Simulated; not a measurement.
Bond stretch in GeH, doublet.

Methods: ROHF/aug-cc-pVDZ; UHF/aug-cc-pVDZ; UCCSD = CCSD on UHF/aug-cc-pVDZ, cores with 3d frozen; UCCSD(T) = CCSD(T) on UHF/aug-cc-pVDZ, cores with 3d frozen; CASSCF(5,5)/aug-cc-pVDZ; MRCISD+Q = FIC MRCISD+Q on CASSCF(5,5)/aug-cc-pVDZ, cores with 3d frozen; NEVPT2 = unnamed code with SC NEVPT2 on CASSCF(5,5)/aug-cc-pVDZ, cores with 3d frozen; NEVPT4(SD) = unnamed code with FIC NEVPT4(SD) on CASSCF(5,5)/aug-cc-pVDZ, cores with 3d frozen; UCCSDT = CCSDT on UHF/aug-cc-pVDZ, cores with 3d frozen; UCCSDT(Q) = CCSDT(Q) on UHF/aug-cc-pVDZ, cores with 3d frozen; UKS-CAM-B3LYP = unrestricted CAM-B3LYP/aug-cc-pVDZ run with an electronic-structure code; UKS-B3LYP = unrestricted B3LYP/aug-cc-pVDZ run with an electronic-structure code; UKS-PBE = unrestricted PBE/aug-cc-pVDZ; FCI = full CI/aug-cc-pVDZ, cores with 3d frozen.

All curves are set to zero at 1.60 Å and compared with full CI in the same basis at 1.60, 1.65, 1.67, 1.76, 1.88, 1.97, 2.12, 2.43, 2.65, 2.87, 3.20, 3.60, 3.92, 4.37, 4.86, 5.65, 6.42 Å.

**Question.** Order the methods by the spread of their error (largest minus smallest) over these points.

**Answer.** UCCSDT(Q) has the smallest spread and ROHF the largest. In order (mEh): UCCSDT(Q) 0.39, UCCSDT 0.56, MRCISD+Q 1.05, NEVPT4(SD) 2.20, UCCSD(T) 3.26, UCCSD 5.09, NEVPT2 5.34, UKS-PBE 5.85, UKS-B3LYP 7.67, CASSCF(5,5) 9.39, UKS-CAM-B3LYP 10.18, UHF 36.42, ROHF 37.60.

Errors against full CI at some of the points (mEh):

```tsv
method	1.97 Å	2.43 Å	3.20 Å	3.92 Å	6.42 Å
UCCSDT(Q)	0.0	0.1	0.0	0.0	-0.3
UCCSDT	0.0	0.2	0.2	0.0	-0.3
MRCISD+Q	0.0	-0.2	-0.6	-0.9	-1.0
NEVPT4(SD)	-0.3	-0.6	-1.5	-2.0	-2.2
UCCSD(T)	0.2	1.3	2.4	0.3	-0.5
UCCSD	0.6	2.7	2.4	-0.5	-1.3
NEVPT2	-1.1	-2.1	-3.8	-4.9	-5.3
UKS-PBE	-1.4	0.1	4.3	4.4	4.0
UKS-B3LYP	0.3	3.6	6.0	6.9	7.7
CASSCF(5,5)	-1.7	-3.9	-7.0	-8.7	-9.4
UKS-CAM-B3LYP	2.6	8.7	8.0	7.1	7.4
UHF	5.1	2.3	-20.9	-27.7	-29.2
ROHF	5.2	15.8	37.6	29.2	27.4
```

The unrestricted determinant behind UHF, UCCSD, UCCSD(T), UCCSDT, UCCSDT(Q) is spin-contaminated at 2.12 to 6.42 Å (<S²> up to 1.8, against 0.75 for a pure doublet). The unrestricted determinant behind UKS-CAM-B3LYP, UKS-B3LYP is spin-contaminated at 2.65 to 6.42 Å (<S²> up to 1.8, against 0.75 for a pure doublet). The unrestricted determinant behind UKS-PBE is spin-contaminated at 2.87 to 6.42 Å (<S²> up to 1.8, against 0.75 for a pure doublet).
